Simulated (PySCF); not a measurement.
Gas-phase reaction: Al2F6 + 2 AlO ⇌ 2 AlOF + 2 AlF2

Computed with PySCF and rigid-rotor harmonic-oscillator thermochemistry at 1 bar. Table values come from the NASA 1993 polynomials. After a fit of one offset per element over all species, the range-separated, M06-2X, PBE0/def2-QZVP and CCSD(T)/def2-TZVPP enthalpies, where run, lie to one side of the table for Al2F6 (+36 kJ/mol), AlOF (+153 kJ/mol), AlF2 (+60 kJ/mol): a fault of the table's entry, another state or a shared error of the levels is possible; this was not checked at source. S°(298 K) at PBE0/def2-TZVP differs from the NASA 1993 table for Al2F6 (+7 J/mol/K), AlOF (+8 J/mol/K); whether the harmonic model or the table's entry is off was not settled. † marks an energy on the PBE0/def2-TZVP geometry and frequencies; other levels use their own. 6-31G* has spherical d functions here. Open shells (unrestricted): AlO (multiplicity 2), AlF2 (multiplicity 2); the rest are closed-shell singlets. B3LYP is the form with VWN-RPA correlation. For this reaction the table lies outside the span of B3LYP, M06-2X, PBE0, r2SCAN, ωB97M-V, ωB97X-V in their largest bases here; which side is off was not settled. The harmonic model lacks anharmonicity and excited electronic states, which grow with temperature; levels with a mode under 35 cm⁻¹ are left out. Soft modes under 120 cm⁻¹ make the harmonic entropy rough for Al2F6. The table's entry may be an old estimate for Al2F6, AlO, AlOF, AlF2 (not checked at source).

log10 K (1 bar standard state):

```tsv
T (K)	table	B3LYP/6-31G*	B3LYP/def2-TZVP†	M06-2X/def2-TZVP†	PBE/def2-TZVP†	PBE0/def2-SVP†
500	14.8	-33.4	-24.1	-27.6	-22.2	-31.5
800	12.6	-17.3	-11.5	-13.7	-10.4	-16.2
1000	11.8	-11.9	-7.4	-9.2	-6.5	-11.1
2000	9.9	-1.5	0.6	-0.2	1.1	-1.2
2500	9.4	0.5	2.2	1.5	2.6	0.7
```
Ten kJ in ΔG° is worth 1.04 decades in K at 500 K and 0.21 at 2500 K.
